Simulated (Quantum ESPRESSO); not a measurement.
# CsGdS2: parallel and opposed starts, part 2 of 2

A self-consistent run ends on one state, which hangs on the start. Several orders of CsGdS2 are started in Quantum ESPRESSO and their energies compared.

Quantum ESPRESSO 7.5; PBE with U = 4.8 eV on Gd f (atomic projectors); plane waves with SSSP 1.3 efficiency PBE potentials, no spin-orbit coupling.

So far: The structure; Start 1: ferro +.

**3. Run 2, typed as antiferro q=(0,0,1/2) +−**

The cell is doubled to 8 atoms to hold this order. The wavevector q is in fractions of the reciprocal vectors of the crystal's primitive cell, as the cells of these inputs are built from it; moments change sign between cells as cos(2π q·R).

pw.in reads:

```
&CONTROL
  calculation = 'scf'
  prefix = 'pwscf'
  outdir = './tmp'
  pseudo_dir = './pseudo'
  disk_io = 'nowf'
  tprnfor = .true.
  tstress = .true.
/
&SYSTEM
  ibrav = 0
  nat = 8
  ntyp = 4
  ecutwfc = 50
  ecutrho = 400
  nbnd = 51
  occupations = 'smearing'
  smearing = 'fd'
  degauss = 0.00734986
  nspin = 2
  starting_magnetization(1) = 0
  starting_magnetization(2) = 0.3889
  starting_magnetization(3) = -0.3889
  starting_magnetization(4) = 0
/
&ELECTRONS
  conv_thr = 1.6d-08
  electron_maxstep = 150
  mixing_beta = 0.3
/
ATOMIC_SPECIES
Cs    132.9055 Cs_pbe_v1.uspp.F.UPF
Gd1   157.2500 Gd.paw.z_18.atompaw.wentzcovitch.v1.2.upf
Gd2   157.2500 Gd.paw.z_18.atompaw.wentzcovitch.v1.2.upf
S      32.0600 s_pbe_v1.4.uspp.F.UPF
CELL_PARAMETERS angstrom
   2.0586200000    1.1885448112    8.0136000000
  -2.0586200000    1.1885448112    8.0136000000
   0.0000000000   -4.7541792446   16.0272000000
ATOMIC_POSITIONS crystal
Cs      0.0000000000    0.0000000000    0.0000000000
Cs      0.0000000000    0.0000000000    0.5000000000
Gd1     0.5000000000    0.5000000000    0.2500000000
Gd2     0.5000000000    0.5000000000    0.7500000000
S       0.2336000000    0.2336000000    0.1168000000
S       0.2336000000    0.2336000000    0.6168000000
S       0.7664000000    0.7664000000    0.3832000000
S       0.7664000000    0.7664000000    0.8832000000
K_POINTS automatic
6 6 3 0 0 0
HUBBARD {atomic}
U Gd1-4f 4.8000
U Gd2-4f 4.8000
```

Launch:

```bash
> OMP_NUM_THREADS=1 mpirun -n 4 pw.x -nk 4 -in pw.in > pw.out
```

The log of the run:

```text
[banner, memory and clock lines left out]
Program PWSCF v.7.5 starts

     file Gd.paw.z_18.atompaw.wentzcovitch.v1.2.upf: wavefunction(s)  6S 0P 5D 0D 4F 0F renormalized
     file Gd.paw.z_18.atompaw.wentzcovitch.v1.2.upf: wavefunction(s)  6S 0P 5D 0D 4F 0F renormalized
     Message from routine setup:
     using ibrav=0 with symmetry is DISCOURAGED, use correct ibrav instead

     bravais-lattice index     =            0
     lattice parameter (alat)  =      15.7957  a.u.
     unit-cell volume          =    1587.8053 (a.u.)^3
     number of atoms/cell      =            8
     number of atomic types    =            4
     number of electrons       =        78.00
     number of Kohn-Sham states=           51
     kinetic-energy cutoff     =      50.0000  Ry
     charge density cutoff     =     400.0000  Ry
     scf convergence threshold =      1.6E-08
     mixing beta               =       0.3000
     number of iterations used =            8  plain     mixing
     Exchange-correlation=  SLA  PW   PBX  PBC
                           (   1   4   3   4   0   0   0)
     Hubbard projectors: atomic
     Hubbard parameters of DFT+U (Dudarev formulation) in eV:
     U(Gd1-4f) =  4.8000
     U(Gd2-4f) =  4.8000

     Internal variables: lda_plus_u =T, lda_plus_u_kind = 0

     Internal variables: orbital_resolved =F, hub_pot_fix =F, apply_U = F

     celldm(1)=  15.795707  celldm(2)=   0.000000  celldm(3)=   0.000000
     celldm(4)=   0.000000  celldm(5)=   0.000000  celldm(6)=   0.000000

     crystal axes: (cart. coord. in units of alat)
               a(1) = (   0.246284   0.142192   0.958710 )
               a(2) = (  -0.246284   0.142192   0.958710 )
               a(3) = (   0.000000  -0.568768   1.917421 )

     reciprocal axes: (cart. coord. in units 2 pi/alat)
               b(1) = (  2.030178  1.172124  0.347689 )
               b(2) = ( -2.030178  1.172124  0.347689 )
               b(3) = (  0.000000 -1.172124  0.173845 )

     PseudoPot. # 1 for Cs read from file:
     Cs_pbe_v1.uspp.F.UPF
     Pseudo is Ultrasoft + core correction, Zval =  9.0

     PseudoPot. # 2 for Gd read from file:
     Gd.paw.z_18.atompaw.wentzcovitch.v1.2.upf
     Pseudo is Projector augmented-wave + core cor, Zval = 18.0

     PseudoPot. # 3 for Gd read from file:
     Gd.paw.z_18.atompaw.wentzcovitch.v1.2.upf
     Pseudo is Projector augmented-wave + core cor, Zval = 18.0

     PseudoPot. # 4 for S  read from file:
     s_pbe_v1.4.uspp.F.UPF
     Pseudo is Ultrasoft + core correction, Zval =  6.0

     atomic species   valence    mass     pseudopotential
     Cs                9.00   132.90550     Cs( 1.00)
     Gd1              18.00   157.25000     Gd( 1.00)
     Gd2              18.00   157.25000     Gd( 1.00)
     S                 6.00    32.06000     S ( 1.00)

     Starting magnetic structure
     atomic species   magnetization
     Cs              0.000
     Gd1             0.389
     Gd2            -0.389
     S               0.000

      4 Sym. Ops., with inversion, found ( 2 have fractional translation)

   Cartesian axes

     site n.     atom                  positions (alat units)
         1        Cs     tau(   1) = (   0.0000000   0.0000000   0.0000000  )
         2        Cs     tau(   2) = (   0.0000000  -0.2843841   0.9587104  )
         3        Gd1    tau(   3) = (   0.0000000   0.0000000   1.4380656  )
         4        Gd2    tau(   4) = (   0.0000000  -0.2843841   2.3967761  )
         5        S      tau(   5) = (  -0.0000000   0.0000000   0.6718643  )
         6        S      tau(   6) = (  -0.0000000  -0.2843841   1.6305747  )
         7        S      tau(   7) = (  -0.0000000   0.0000000   2.2042670  )
         8        S      tau(   8) = (  -0.0000000  -0.2843841   3.1629774  )

     number of k points=    34  Fermi-Dirac smearing, width (Ry)=  0.0073
                       cart. coord. in units 2pi/alat
        k(    1) = (   0.0000000   0.0000000   0.0000000), wk =   0.0092593
        k(    2) = (   0.0000000  -0.3907079   0.0579482), wk =   0.0185185
        k(    3) = (  -0.3383629   0.1953539   0.0579482), wk =   0.0370370
        k(    4) = (  -0.3383629  -0.1953539   0.1158964), wk =   0.0370370
        k(    5) = (  -0.3383629   0.5860618  -0.0000000), wk =   0.0370370
        [... 29 further k-points ...]

     Dense  grid:   214559 G-vectors     FFT dimensions: ( 108, 108, 216)

     Smooth grid:    75919 G-vectors     FFT dimensions: (  72,  72, 144)

     Generating pointlists ...
     new r_m :   0.1666 (alat units)  2.6319 (a.u.) for type    1
     new r_m :   0.1417 (alat units)  2.2376 (a.u.) for type    2
     new r_m :   0.1417 (alat units)  2.2376 (a.u.) for type    3
     new r_m :   0.1417 (alat units)  2.2376 (a.u.) for type    4

     Initial potential from superposition of free atoms

     starting charge      77.9108, renormalised to      78.0000

     STARTING HUBBARD OCCUPATIONS:

     =================== HUBBARD OCCUPATIONS ===================
     ------------------------ ATOM    3 ------------------------
     Tr[ns(  3)] (up, down, total) =   7.00000  0.00000  7.00000
     Atomic magnetic moment for atom   3 =   7.00000
     [... lines left out ...]
     ------------------------ ATOM    4 ------------------------
     Tr[ns(  4)] (up, down, total) =   0.00000  7.00000  7.00000
     Atomic magnetic moment for atom   4 =  -7.00000
     [... lines left out ...]
     Number of occupied Hubbard levels =   14.0000

     Atomic wfc used for Hubbard projectors are NOT orthogonalized

     Starting wfcs are  106 randomized atomic wfcs
     Checking if some PAW data can be deallocated...

     Self-consistent Calculation

     iteration #  1     ecut=    50.00 Ry     beta= 0.30
     Davidson diagonalization with overlap
     ethr =  1.00E-02,  avg # of iterations =  2.0

     =================== HUBBARD OCCUPATIONS ===================
     ------------------------ ATOM    3 ------------------------
     Tr[ns(  3)] (up, down, total) =   7.01030  0.03582  7.04613
     Atomic magnetic moment for atom   3 =   6.97448
     [... lines left out ...]
     ------------------------ ATOM    4 ------------------------
     Tr[ns(  4)] (up, down, total) =   0.03401  7.01009  7.04410
     Atomic magnetic moment for atom   4 =  -6.97608
     [... lines left out ...]
     Number of occupied Hubbard levels =   14.0902

     total energy              =   -1591.17437240 Ry
     estimated scf accuracy    <       1.14350179 Ry

     total magnetization       =     0.00 Bohr mag/cell
     absolute magnetization    =    14.60 Bohr mag/cell

     iteration #  2     ecut=    50.00 Ry     beta= 0.30
     Davidson diagonalization with overlap
     ethr =  1.47E-03,  avg # of iterations =  2.0

     total energy              =   -1591.43957445 Ry
     estimated scf accuracy    <       0.31080256 Ry

     total magnetization       =    -0.00 Bohr mag/cell
     absolute magnetization    =    14.73 Bohr mag/cell

     [... further iterations left out ...]

     iteration # 12     ecut=    50.00 Ry     beta= 0.30
     Davidson diagonalization with overlap
     ethr =  4.62E-10,  avg # of iterations =  4.6

     total energy              =   -1591.56092990 Ry
     estimated scf accuracy    <       0.00000003 Ry

     total magnetization       =    -0.00 Bohr mag/cell
     absolute magnetization    =    14.33 Bohr mag/cell

     iteration # 13     ecut=    50.00 Ry     beta= 0.30
     Davidson diagonalization with overlap
     ethr =  4.12E-11,  avg # of iterations =  7.1

     Magnetic moment per site  (integrated on atomic sphere of radius R)
     atom   1 (R=0.167)  charge=  7.2280  magn= -0.0000
     atom   2 (R=0.167)  charge=  7.2280  magn= -0.0000
     atom   3 (R=0.142)  charge= 15.1701  magn=  7.0003
     atom   4 (R=0.142)  charge= 15.1701  magn= -7.0003
     atom   5 (R=0.142)  charge=  5.2594  magn= -0.0146
     atom   6 (R=0.142)  charge=  5.2594  magn=  0.0146
     atom   7 (R=0.142)  charge=  5.2594  magn= -0.0146
     atom   8 (R=0.142)  charge=  5.2594  magn=  0.0146

     End of self-consistent calculation

     =================== HUBBARD OCCUPATIONS ===================
     ------------------------ ATOM    3 ------------------------
     Tr[ns(  3)] (up, down, total) =   7.01073  0.04723  7.05796
     Atomic magnetic moment for atom   3 =   6.96350
     [... lines left out ...]
     ------------------------ ATOM    4 ------------------------
     Tr[ns(  4)] (up, down, total) =   0.04723  7.01073  7.05796
     Atomic magnetic moment for atom   4 =  -6.96350
     [... lines left out ...]
     Number of occupied Hubbard levels =   14.1159

     [... lines left out ...]
     the Fermi energy is     7.8276 ev

!    total energy              =   -1591.56092994 Ry
     estimated scf accuracy    <          8.0E-09 Ry
     smearing contrib. (-TS)   =      -0.00000136 Ry
     internal energy E=F+TS    =   -1591.56092858 Ry

     The total energy is F=E-TS. E is the sum of the following terms:
     one-electron contribution =    -336.40584297 Ry
     hartree contribution      =     207.35997276 Ry
     xc contribution           =    -141.78819017 Ry
     ewald contribution        =    -389.64245965 Ry
     Hubbard energy            =       0.01270140 Ry
     one-center paw contrib.   =    -931.09710995 Ry

     total magnetization       =    -0.00 Bohr mag/cell
     absolute magnetization    =    14.33 Bohr mag/cell

     convergence has been achieved in  13 iterations

     Forces acting on atoms (cartesian axes, Ry/au):

     atom    1 type  1   force =    -0.00000000    0.00000141   -0.00000163
     atom    2 type  1   force =     0.00000000   -0.00000141    0.00000163
     atom    3 type  2   force =     0.00000000    0.00000000    0.00000000
     atom    4 type  3   force =     0.00000000    0.00000000    0.00000000
     atom    5 type  4   force =     0.00000000    0.00004217   -0.03754721
     atom    6 type  4   force =     0.00000000    0.00004071   -0.03754712
     atom    7 type  4   force =    -0.00000000   -0.00004217    0.03754721
     atom    8 type  4   force =    -0.00000000   -0.00004071    0.03754712

     Total force =     0.075094     Total SCF correction =     0.000037

     Computing stress (Cartesian axis) and pressure

          total   stress  (Ry/bohr**3)                   (kbar)     P=        0.66
   0.00001708   0.00000000  -0.00000000            2.51        0.00       -0.00
   0.00000000   0.00001797   0.00000029            0.00        2.64        0.04
  -0.00000000   0.00000029  -0.00002159           -0.00        0.04       -3.18
```

The job ended after 17 min (4 MPI ranks of Arm Neoverse V1, shared host; peak memory 4.5 GiB; 67 min of CPU time).

Spin moment in the atom's sphere by atom:

```tsv
atom	spin moment in the atom's sphere (μB)
Cs1	0.00
Cs2	0.00
Gd3	7.00
Gd4	-7.00
S5	-0.01
S6	0.01
S7	-0.01
S8	0.01
```

Numbers from this step:

- smearing term TS: 1.85e-5 eV
- pressure: 0.066 GPa
- magnetization: 0 μB
- absolute magnetization: 14.32 μB
- final state: antiferromagnetic

Spin density in the ac plane at fractional y = 0.000, with atoms of Cs within 0.2 Å of it.

Values in units of 1e-3 e/Å³, 13 rows by 16 columns, each cell a mean:
```
 0.0  0.0  0.0  0.0  0.3  0.7  0.8  0.2 -0.7 -1.1 -1.1 -0.8 -0.5 -0.2  0.0  0.0
-0.2 -0.2  0.0  0.1  0.0  0.1  0.7  1.7  2.7  2.2  0.0 -1.7 -2.0 -1.5 -0.9 -0.4
-1.1 -0.4 -0.5 -0.5 -0.2  0.0  0.0  0.1  0.4  1.2  2.3  2.6  1.1 -1.2 -2.2 -1.9
-2.2 -2.0 -0.4  1.2  1.4  0.7  0.2  0.1  0.0  0.0 -0.1 -0.4 -0.4  0.0 -0.4 -1.5
-0.7 -1.3 -2.0 -2.0 -0.5  2.0  3.4  2.8  1.2  0.3  0.0  0.0  0.0 -0.2 -0.3 -0.4
 0.0 -0.1 -0.4 -0.8 -1.3 -1.7 -1.4 -0.2  1.1  1.3  0.8  0.2  0.0  0.1  0.0 -0.1
 0.0  0.0  0.0 -0.1 -0.4 -0.5 -0.4  0.0  0.2  0.4  0.5  0.5  0.3  0.0  0.0  0.0
 0.1  0.0 -0.1  0.0  0.0 -0.5 -1.2 -1.6 -0.8  0.8  1.7  1.7  1.2  0.7  0.3  0.1
 0.5  0.4  0.4  0.1  0.0  0.0 -0.1 -0.6 -1.9 -3.3 -3.1 -1.0  1.3  2.2  1.8  1.0
 2.0  0.9 -0.1  0.0  0.3  0.2  0.0  0.0  0.0 -0.1 -0.2 -0.7 -1.2 -0.3  1.3  2.3
 1.5  2.2  2.0  0.1 -2.2 -3.0 -2.2 -0.9 -0.2  0.0  0.0  0.1  0.4  0.5  0.4  0.7
 0.3  0.5  1.1  1.7  2.0  1.2 -0.8 -2.3 -2.2 -1.1 -0.3  0.0  0.0 -0.1  0.1  0.2
 0.0  0.0  0.1  0.3  0.6  0.8  1.0  0.8  0.2 -0.5 -0.7 -0.4 -0.1  0.0  0.0  0.1
```
Columns run along a (8.4 Å), rows up along c (16.7 Å). Atoms in or near the plane, at fractional coordinates: Cs at (0.00, 0.00), Cs at (0.00, 0.50).

Valence density in the ac plane at fractional y = 0.000, with atoms of Cs within 0.2 Å of it. It is the smooth field of the valence electrons, not physical close to the nuclei.

Values in e/Å³, 13 rows by 16 columns, each cell a mean:
```
0.8 0.7 0.9 0.5 0.1 0.1 0.2 0.2 0.2 0.1 0.1 0.0 0.0 0.1 0.2 0.6
0.1 0.3 0.6 0.7 0.5 0.2 0.1 0.2 0.4 0.6 0.4 0.2 0.1 0.0 0.0 0.0
0.1 0.2 0.2 0.2 0.1 0.1 0.1 0.0 0.1 0.3 0.5 0.7 0.5 0.2 0.1 0.1
0.1 0.1 0.3 0.5 0.5 0.3 0.1 0.1 0.0 0.0 0.1 0.1 0.3 0.3 0.2 0.1
0.1 0.0 0.1 0.1 0.3 0.6 0.7 0.4 0.2 0.1 0.2 0.3 0.4 0.3 0.1 0.1
0.4 0.1 0.0 0.0 0.0 0.1 0.2 0.3 0.3 0.2 0.1 0.2 0.7 1.0 0.8 0.6
0.8 0.7 0.5 0.1 0.1 0.1 0.1 0.1 0.1 0.1 0.1 0.1 0.1 0.3 0.6 0.8
0.5 0.7 1.0 0.9 0.3 0.1 0.1 0.3 0.4 0.3 0.2 0.1 0.0 0.0 0.0 0.2
0.1 0.1 0.2 0.3 0.3 0.2 0.1 0.1 0.3 0.6 0.7 0.5 0.2 0.1 0.1 0.1
0.1 0.2 0.3 0.3 0.2 0.1 0.1 0.0 0.0 0.1 0.2 0.4 0.5 0.3 0.2 0.1
0.1 0.1 0.1 0.3 0.6 0.7 0.4 0.2 0.1 0.1 0.1 0.2 0.2 0.2 0.1 0.1
0.1 0.0 0.0 0.1 0.1 0.3 0.5 0.5 0.3 0.1 0.1 0.4 0.8 0.8 0.5 0.2
0.7 0.5 0.1 0.0 0.0 0.1 0.1 0.1 0.2 0.2 0.1 0.1 0.3 0.7 0.8 0.8
```
Columns run along a (8.4 Å), rows up along c (16.7 Å). Atoms in or near the plane, at fractional coordinates: Cs at (0.00, 0.00), Cs at (0.00, 0.50).

**4. Run 3 (no spin polarisation)**

pw.in reads:

```
&CONTROL
  calculation = 'scf'
  prefix = 'pwscf'
  outdir = './tmp'
  pseudo_dir = './pseudo'
  disk_io = 'nowf'
  tprnfor = .true.
  tstress = .true.
/
&SYSTEM
  ibrav = 0
  nat = 4
  ntyp = 3
  ecutwfc = 50
  ecutrho = 400
  nbnd = 28
  occupations = 'smearing'
  smearing = 'fd'
  degauss = 0.00734986
/
&ELECTRONS
  conv_thr = 8d-09
  electron_maxstep = 150
  mixing_beta = 0.3
/
ATOMIC_SPECIES
Cs    132.9055 Cs_pbe_v1.uspp.F.UPF
Gd    157.2500 Gd.paw.z_18.atompaw.wentzcovitch.v1.2.upf
S      32.0600 s_pbe_v1.4.uspp.F.UPF
CELL_PARAMETERS angstrom
   2.0586200000    1.1885448112    8.0136000000
  -2.0586200000    1.1885448112    8.0136000000
   0.0000000000   -2.3770896223    8.0136000000
ATOMIC_POSITIONS crystal
Cs      0.0000000000    0.0000000000    0.0000000000
Gd      0.5000000000    0.5000000000    0.5000000000
S       0.2336000000    0.2336000000    0.2336000000
S       0.7664000000    0.7664000000    0.7664000000
K_POINTS automatic
6 6 6 0 0 0
HUBBARD {atomic}
U Gd-4f 4.8000
```

The log of the run:

```text
     [... lines left out ...]
Program PWSCF v.7.5 starts
     [... lines left out ...]
     number of atoms/cell      =            4
     [... lines left out ...]
     number of electrons       =        39.00
     number of Kohn-Sham states=           28
     kinetic-energy cutoff     =      50.0000  Ry
     charge density cutoff     =     400.0000  Ry
     scf convergence threshold =      8.0E-09
     [... lines left out ...]
     12 Sym. Ops., with inversion, found
     [... lines left out ...]
     number of k points=    32  Fermi-Dirac smearing, width (Ry)=  0.0073
     [... lines left out ...]
     iteration #150     ecut=    50.00 Ry     beta= 0.30
     [... lines left out ...]
     estimated scf accuracy    <       0.01312393 Ry
     [... lines left out ...]
     convergence NOT achieved after 150 iterations: stopping
[key lines of the parts left out:]
total energy              =    -794.95790788 Ry
```

Elapsed: 17 min, on 4 MPI ranks; peak memory 1.8 GiB.

Residual by cycle:

cycle, log10 residual and a bar from the least value:
```
        1        0.6 ##############################
       15        0.6 #############################
       28        0.4 ###########################
       42        0.5 #############################
       55        0.0 #####################
       69       -1.2 ###
       82       -1.1 #####
       96       -0.4 ###############
      109        0.4 ###########################
      123       -1.2 ###
      136       -1.4 
      150       -0.7 #########
```

No converged result was reached; the numbers in the log don't describe the system.

After 150 cycles the residual stands at 0.18, against 0.18 at cycle 76 and a least value of 0.035. The cap of 150 cycles in the input ended the loop.

**5. Energies of the orders**

An order is kept where moments of 0.15 μB or more survive with the typed signs; meshes match where a doubled cell samples the same k points as the first cell.

Orders:

```tsv
start	final state	typed order kept	energy over the lowest (meV a seeded atom)	largest site moment (μB)	net moment (μB a cell of the first run)	mesh matched	CPU time (s)
ferro +	ferromagnetic	yes	0.1617	7	7	yes	868.5
antiferro q=(0,0,1/2) +-	antiferromagnetic	yes	0	7	0	yes	4001
```

**6. Occupations of the corrected shells in the lowest state**

Occupations of the Hubbard shells:

```tsv
block	type	shell	spin	electrons	occupation numbers
3	Gd1	4f	up	7.011	1.001 1.001 1.001 1.002 1.002 1.002 1.002
3	Gd1	4f	down	0.0472	0.000 0.003 0.003 0.004 0.011 0.011 0.013
4	Gd2	4f	up	0.0472	0.000 0.003 0.003 0.004 0.011 0.011 0.013
4	Gd2	4f	down	7.011	1.001 1.001 1.001 1.002 1.002 1.002 1.002
```

**7. What came out**

| Item | Value |
| --- | --- |
| lowest state found | antiferromagnetic (from antiferro q=(0,0,1/2) +-) |
| largest site moment | 7.00 μB |
| next state with moments | ferromagnetic, 0.162 meV a seeded atom higher |

What this shows: The two lowest states lie so close that the mesh, the smearing, the functional or spin–orbit coupling could swap them. Only these 2 starts were compared; other wavevectors, canted and longer-period orders were not. 1 further start did not converge. The 4f shell is half filled, so the spin-only picture is fair. Energies are free energies at an electronic temperature of 1160 K, which lowers moments and differences where the moments are itinerant.

[Logs and program files are shortened in this print: banners, set-up blocks, solver, clock and traceback lines can be left out without a mark of their own.]

[Logs are printed without paths, hosts, clocks, repeated set-up lines and the standing remarks that a program may print on its own settings, such as how far it seeks lower states.]

[Hosts, paths, dates, database ids (printed as entryN), source tags and the programs' standing remarks are cut or masked in the printed files.]

[Where a cell is said to come from a database of computed structures, the database is the Materials Project.]
